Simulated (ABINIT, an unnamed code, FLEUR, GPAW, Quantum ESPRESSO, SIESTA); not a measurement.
# Code comparison for Be5Pt (P1, 6 atoms in the cell)

Self-consistent single point.

```
Be5Pt
1.0
    0.00000     2.98130     2.98130
    2.98130     0.00000     2.98130
    2.98130     2.98130     0.00000
Be Pt
5 1
Direct
  0.25693   0.26616   0.24625
  0.63690   0.61105   0.12134
  0.60390   0.12570   0.62981
  0.61243   0.62373   0.64228
  0.12997   0.63446   0.61194
  0.00987   0.98889   0.99839
```

Shared settings, as the unnamed code writes them: kpoints.mp_grid.grid = 3 3 3; scf.occupations.method = fermi_dirac; scf.occupations.width = 0.136 eV. Potentials and cutoffs stand in the table.

| code | model | pressure (GPa) | largest force (eV/Å) | cutoff |
|---|---|---|---|---|
| GPAW | PBEsol, GPAW PAW datasets PBEsol (made by gpaw-setup) | -1.05 | 0.887 | 800 eV |
| SIESTA | GGA PBEsol, numerical atomic orbitals DZP, PseudoDojo PBEsol standard norm-conserving potentials (rewritten from UPF to PSML) | -3.47 | – | grid 350 Ry |
| Quantum ESPRESSO | PBEsol, PSlibrary PAW (PBE) pseudopotentials | -1.40 | 0.891 | 45 Ry |
| unnamed code | PBEsol, default PAW files made with PBE | -1.28 | 0.887 | 420 eV |
| ABINIT | PBEsol, norm-conserving pseudopotentials (PseudoDojo nc-sr-04 PBEsol standard) | -0.83 | 0.894 | 44 Ha |
| FLEUR | PBEsol, all-electron FLAPW (FLEUR), scalar-relativistic valence | – | 0.891 | Kmax 4.4 1/bohr |

Size of the force on each atom (eV/Å): Sizes of forces hide their directions.

```csv
code,Be1,Be2,Be3,Be4,Be5,Pt6
GPAW,0.349,0.566,0.648,0.887,0.298,0.643
Quantum ESPRESSO,0.348,0.568,0.651,0.891,0.298,0.645
unnamed code,0.347,0.565,0.648,0.887,0.298,0.643
ABINIT,0.353,0.570,0.652,0.894,0.301,0.648
FLEUR,0.349,0.567,0.651,0.891,0.298,0.648
```

A dash marks a value that a program does not give, or that is left out as unsure.

On the unnamed code's run: spin-orbit coupling is off.

The spread over the programs that give each value: pressure within 2.64 GPa; largest force within 0.007 eV/Å.

SIESTA uses small atom-centred bases, whose incompleteness enters pressures, forces and empty levels differently from a plane-wave cutoff. FLEUR treats all electrons, but the usual bases taken here (sphere radii, linearisation, local orbitals, empty states) were not tested for convergence, so the values are no reference for the others. The unnamed code's pressure is given at a fixed set of plane waves, as the other plane-wave codes print theirs; with its correction for the finite basis it is -1.24 GPa. In the pressure, SIESTA (by 2.31) lies more than 1 GPa from the median of the plane-wave programs.

On the base mesh (5 5 5) the same programs gave: the unnamed code pressure -1.11 GPa; Quantum ESPRESSO pressure -1.25 GPa; ABINIT pressure -0.66 GPa; GPAW pressure -0.88 GPa; FLEUR gap on the mesh 0.381 eV; SIESTA pressure -3.58 GPa, gap on the mesh 0.270 eV.

The starting cell comes from a database of computed structures (which also holds hypothetical and non-ambient phases and stackings), without a prior relaxation at this level. Its atoms were displaced at random from the sites of space group no. 216.

Left out of this page: CP2K (on another mesh).

Keys are those of the unnamed code.
